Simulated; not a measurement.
Output of a run (abridged):

```
WARN dft: RAYON_NUM_THREADS=1 ignored (pool sized by the plan → 1); use --threads N
Pseudopotentials: kind: paw
Pseudopotential: Ru, paw, valence charge 16
Pseudopotential: Sc, paw, valence charge 11
Crystal: 8 atoms, lattice volume = 404.186 Å³
Basis set: ecut = 420 eV, 7885 PW (Γ), exchange–correlation on 72×96×240 points (8 copies of the dense FFT grid, shifted against one another)
Bands: 71, of which v1, the nominal top of the filled ones, is band 59 counted from 1 (58 counted from 0)
Symmetry: 1 space group operations
Space group: P1 (ITA 1), of the structure as read, at distance tolerance 7.4e-5 Å
k-points: 11 of 20 (time reversal used)
Initial density: superposition of atomic densities (neutral atoms: chi_scale 0, normalization atom), corrected by the library's trained network
Initial wavefunctions: pseudopotential atomic-orbital guess
Eigensolver: davidson
Functional: x = pbe(κ = 0.804, μ = 0.2195149727645171), c = pbe(β = 0.06672455060314922)
SCF iter   1: F=—  HF=-39531.376410 eV  |F-HF|=—  |Δ(HF+E_count)|=         —  Δρ=1.25e-2  dr2=4.23e0  ethr=1.77e-3  p=0.088 e·Å  D=3.93e-2 V/Å  ΔV_dip=-0.67 eV  dr2_dipole=1.86e0  V_vac-E_F(+/−)=3.85/4.52 eV  ⟨swp⟩=6.5  Hψ=2834  notcnv=0
all-band conjugate gradients solve this SCF's bands
efield: sawtooth ramp at fractional position 0.9494 (placed from the atoms, in the widest stretch of the axis that holds none …
preconditioner: auto → LDOS
SCF iter   2: F=—  HF=-39531.365352 eV  |F-HF|=—  |Δ(HF+E_count)|=   1.11e-2  S|Δr|=    0.00e0  Δρ=1.17e-2  dr2=1.30e0  ethr=1.77e-3  p=0.082 e·Å  D=3.65e-2 V/Å  ΔV_dip=-0.63 eV  dr2_dipole=3.62e-1  V_vac-E_F(+/−)=3.82/4.45 eV  ⟨swp⟩=2.0  Hψ=946  [...]
SCF iter   3: F=—  HF=-39531.331302 eV  |F-HF|=—  |Δ(HF+E_count)|=   3.41e-2  S|Δr|=    0.00e0  Δρ=2.88e-3  dr2=2.70e-2  ethr=1.10e-3  p=0.080 e·Å  D=3.57e-2 V/Å  ΔV_dip=-0.61 eV  dr2_dipole=1.79e-3  V_vac-E_F(+/−)=3.81/4.43 eV  ⟨swp⟩=1.2  Hψ=763  [...]
SCF iter   4: F=—  HF=-39531.338964 eV  |F-HF|=—  |Δ(HF+E_count)|=   7.66e-3  S|Δr|=    0.00e0  Δρ=1.38e-3  dr2=1.45e-2  ethr=2.29e-5  p=0.077 e·Å  D=3.45e-2 V/Å  ΔV_dip=-0.59 eV  dr2_dipole=6.13e-4  V_vac-E_F(+/−)=3.80/4.39 eV  ⟨swp⟩=2.5  Hψ=1264  [...]
SCF iter   5: F=—  HF=-39531.339392 eV  |F-HF|=—  |Δ(HF+E_count)|=   4.29e-4  S|Δr|=    0.00e0  Δρ=8.20e-4  dr2=3.43e-3  ethr=1.23e-5  p=0.076 e·Å  D=3.40e-2 V/Å  ΔV_dip=-0.58 eV  dr2_dipole=3.06e-4  V_vac-E_F(+/−)=3.79/4.37 eV  ⟨swp⟩=1.0  Hψ=761  [...]
SCF iter   6: F=—  HF=-39531.339836 eV  |F-HF|=—  |Δ(HF+E_count)|=   4.43e-4  S|Δr|=    0.00e0  Δρ=5.82e-4  dr2=3.00e-3  ethr=2.90e-6  p=0.074 e·Å  D=3.33e-2 V/Å  ΔV_dip=-0.57 eV  dr2_dipole=3.07e-5  V_vac-E_F(+/−)=3.78/4.35 eV  ⟨swp⟩=1.3  Hψ=765  [...]
SCF iter   7: F=—  HF=-39531.339737 eV  |F-HF|=—  |Δ(HF+E_count)|=   9.84e-5  S|Δr|=    0.00e0  Δρ=2.68e-4  dr2=5.01e-4  ethr=2.54e-6  p=0.073 e·Å  D=3.26e-2 V/Å  ΔV_dip=-0.56 eV  dr2_dipole=1.02e-5  V_vac-E_F(+/−)=3.77/4.33 eV  ⟨swp⟩=1.0  Hψ=761  [...]
SCF iter   8: F=—  HF=-39531.339957 eV  |F-HF|=—  |Δ(HF+E_count)|=   2.19e-4  S|Δr|=    0.00e0  Δρ=1.31e-4  dr2=1.24e-4  ethr=4.25e-7  p=0.072 e·Å  D=3.21e-2 V/Å  ΔV_dip=-0.55 eV  dr2_dipole=1.88e-6  V_vac-E_F(+/−)=3.77/4.33 eV  ⟨swp⟩=1.9  Hψ=826  [...]
SCF iter   9: F=—  HF=-39531.339981 eV  |F-HF|=—  |Δ(HF+E_count)|=   2.42e-5  S|Δr|=    0.00e0  Δρ=5.46e-5  dr2=2.00e-5  ethr=1.05e-7  p=0.072 e·Å  D=3.21e-2 V/Å  ΔV_dip=-0.55 eV  dr2_dipole=1.60e-7  V_vac-E_F(+/−)=3.77/4.33 eV  ⟨swp⟩=2.0  Hψ=844  [...]
SCF iter  10: F=—  HF=-39531.340152 eV  |F-HF|=—  |Δ(HF+E_count)|=   1.71e-4  S|Δr|=    0.00e0  Δρ=2.82e-5  dr2=4.16e-6  ethr=1.70e-8  p=0.072 e·Å  D=3.21e-2 V/Å  ΔV_dip=-0.55 eV  dr2_dipole=2.52e-7  V_vac-E_F(+/−)=3.78/4.33 eV  ⟨swp⟩=2.0  Hψ=960  [...]
SCF iter  11: F=—  HF=-39531.340153 eV  |F-HF|=—  |Δ(HF+E_count)|=   7.71e-7  S|Δr|=    0.00e0  Δρ=2.02e-5  dr2=4.13e-6  ethr=3.52e-9  p=0.072 e·Å  D=3.21e-2 V/Å  ΔV_dip=-0.55 eV  dr2_dipole=5.90e-7  V_vac-E_F(+/−)=3.78/4.33 eV  ⟨swp⟩=1.6  Hψ=790  [...]
SCF iter  12: F=—  HF=-39531.340153 eV  |F-HF|=—  |Δ(HF+E_count)|=   1.68e-7  S|Δr|=    0.00e0  Δρ=6.51e-6  dr2=3.70e-7  ethr=3.50e-9  p=0.072 e·Å  D=3.21e-2 V/Å  ΔV_dip=-0.55 eV  dr2_dipole=5.37e-8  V_vac-E_F(+/−)=3.78/4.33 eV  ⟨swp⟩=1.1  Hψ=762  [...]
SCF iter  13: F=-39531.340152 eV  HF=-39531.340153 eV  |F-HF|=8.04e-8  |Δ(HF+E_count)|=   1.63e-8  S|Δr|=    0.00e0  Δρ=2.64e-6  dr2=6.67e-8  ethr=8.47e-11  p=0.072 e·Å  D=3.21e-2 V/Å  ΔV_dip=-0.55 eV  dr2_dipole=2.64e-9  V_vac-E_F(+/−)=3.78/4.33 eV [...]
WARN: efield: at this solve's end the planar-averaged density reaches 1.03e-4 e/Å³ inside the ramp window [0.8911, 0.1078] (bound 1e-5 e/Å³) …
SCF 1 converged in 13 iterations: F = -39531.340152 eV  dr2 = 6.67e-8
SCF converged after 13 iterations
Stability not checked (fill_not_monotonic)
Free energy (F): -39531.340152 eV
Harris-Foulkes:  -39531.340153 eV  (|F-HF|=8.04e-8)
Internal energy: -39531.324849 eV  (E = F + TS)
E sigma→0 (E₀):  -39531.336327 eV
Entropy (-TS):   -0.015304 eV (-1.913 meV/atom)
Fermi energy:    3.060129 eV
Dipole field:    D = 0.032098 V/Å  (p = 0.071696 e·Å, saw-weighted, corrected)
Work function:   Φ+ = withheld (plateau slope 1.1e-2 eV/Å)   Φ− = 4.3284 eV
Levels:          The Fermi level and band energies are counted from a zero that moves with the ramp; work functions are not
Vacuum region:   at the solve's end the planar-averaged density reaches 1.03e-4 e/Å³ inside the ramp window [0.8911, 0.1078] (bound 1e-5 e/Å³)
--- Per-component energies (eV) ---
  E_band       = -2640.765965
  E_kinetic    = 3563.016685
  E_local      = -68380.340172  (includes V_loc(G=0)·N_el)
  E_nonlocal   = 2239.484863
  E_hartree    = 31579.348043
  E_xc         = -1321.908267
  E_vxc        = -1652.121048  (∫ρ·V_xc dr)
  E_paw        = -22680.076547  (= ΣΔE_a)
  E_vpaw       = -1569.726520  (= ΣTr[D̂ρ^β])
  E_aug_tail   = -0.001048  (compensation charges beyond the density's cutoff)
  E_efield     = 0.001151  (sawtooth field / dipole correction)
  E_vefield    = 0.232727  (∫n·V_field dr)
  E_ewald      = 15469.150443
  E_smearing   = -0.015304  (= −TS)
  E_closure    = -0.000000  (closes the sum)
  Σ components = -39531.340152   (vs F -39531.340152, Δ=0.00e0)
--- Forces (eV/Å), atoms counted from 1 ---
  atom   1  Ru    -0.10702933     0.02167752    -3.37702076
  atom   2  Ru     0.07338621     0.06608876     0.24754622
  atom   3  Ru     0.04892022    -0.20932198     0.34994445
  atom   4  Ru    -0.07619067     0.16043844    -0.84304012
  atom   5  Ru    -0.02428648    -0.02167587     2.88660372
  atom   6  Ru     0.05923076    -0.01890720     2.85158654
  atom   7  Sc     0.03410782     0.04698190    -1.62300309
  atom   8  Sc    -0.00813989    -0.04528631    -0.49255302
  max |Σ_I F_I| component: 6.39e-5 eV/Å
--- Band table (eV; the first three rows and the last of 11) ---
  k-point 0: bands = ["-69.5021", "-69.1560", "-69.1495", "-68.8163", "-68.7004", "-68.6923", "-47.1604", "-46.3763", "-39.4780", "-39.4737", "-39.3903", "-39.1739", "-39.1518", "-39.1463", "-39.1293", "-39.0802", "-39.0609", "-38.8225", "-38.7961", [...]
  k-point 1: bands = ["-69.5019", "-69.1557", "-69.1497", "-68.8164", "-68.7002", "-68.6926", "-47.1604", "-46.3764", "-39.4777", "-39.4725", "-39.3934", "-39.1722", "-39.1545", "-39.1446", "-39.1251", "-39.0822", "-39.0631", "-38.8226", "-38.7982", [...]
  k-point 2: bands = ["-69.5018", "-69.1555", "-69.1500", "-68.8165", "-68.7000", "-68.6928", "-47.1605", "-46.3765", "-39.4774", "-39.4713", "-39.3963", "-39.1702", "-39.1568", "-39.1426", "-39.1215", "-39.0842", "-39.0656", "-38.8228", "-38.7999", [...]
  k-point 10: bands = ["-69.5018", "-69.1552", "-69.1503", "-68.8165", "-68.7001", "-68.6928", "-47.1605", "-46.3765", "-39.4742", "-39.4730", "-39.3987", "-39.1748", "-39.1510", "-39.1437", "-39.1191", "-39.0867", "-39.0641", "-38.8271", [...]
```

The structure:

```xyz
8
Lattice="4.8548 0.0000 0.0000 -4.8548 4.8548 0.0000 0.0000 0.0000 17.1492" Properties=species:S:1:pos:R:3 pbc="T T T"
Ru    -2.4506     2.4231    11.1395
Ru     2.4538     0.0179     9.4304
Ru     0.0186     2.3621     9.4787
Ru    -0.0071     0.0322     7.7466
Ru    -0.0298     2.4307     5.9906
Ru     2.4235    -0.0190     5.9998
Sc     0.0152    -0.0039    11.1181
Sc     2.4311     2.4663     7.6932
```

Question: Reconstruct the input of this run.

Answer: Other spellings and defaults could give the same log, and not every line can be read from it. The input that was run (DFT, PBE, plane waves, default PAW files):

Input for the program:
```yaml
# Ru3Sc
crystal:
  lattice:
    - [4.854770, 0.000000, 0.000000]
    - [-4.854770, 4.854770, 0.000000]
    - [0.000000, 0.000000, 17.149200]
  atoms:
    - { symbol: Ru, position_ang: [-2.450586, 2.423147, 11.139452] }
    - { symbol: Ru, position_ang: [2.453843, 0.017885, 9.430397] }
    - { symbol: Ru, position_ang: [0.018618, 2.362122, 9.478672] }
    - { symbol: Ru, position_ang: [-0.007073, 0.032192, 7.746602] }
    - { symbol: Ru, position_ang: [-0.029837, 2.430749, 5.990559] }
    - { symbol: Ru, position_ang: [2.423550, -0.018987, 5.999785] }
    - { symbol: Sc, position_ang: [0.015205, -0.003913, 11.118101] }
    - { symbol: Sc, position_ang: [2.431060, 2.466340, 7.693200] }
basis:
  ecutwfc: 420.0
kpoints:
  mp_grid: { grid: [5, 4, 1] }
hamiltonian:
  xc: pbe
  pseudopotentials: { kind: paw }
efield:
  axis: 3
  dipole_correction: true
scf:
  occupations: { method: methfessel_paxton, width: 0.1 }
output:
  forces: true
  eigenvalues: true
```

The starting cell was generated: these elements placed on a structure prototype, without a prior relaxation; it need not be a known phase or ordering of this composition. The slab is cut from that crystal, and its faces are unrelaxed. Its atoms were displaced at random. Spin polarisation is off. Forces in this geometry exceed 1 eV/Å.

The program is a first-principles code.
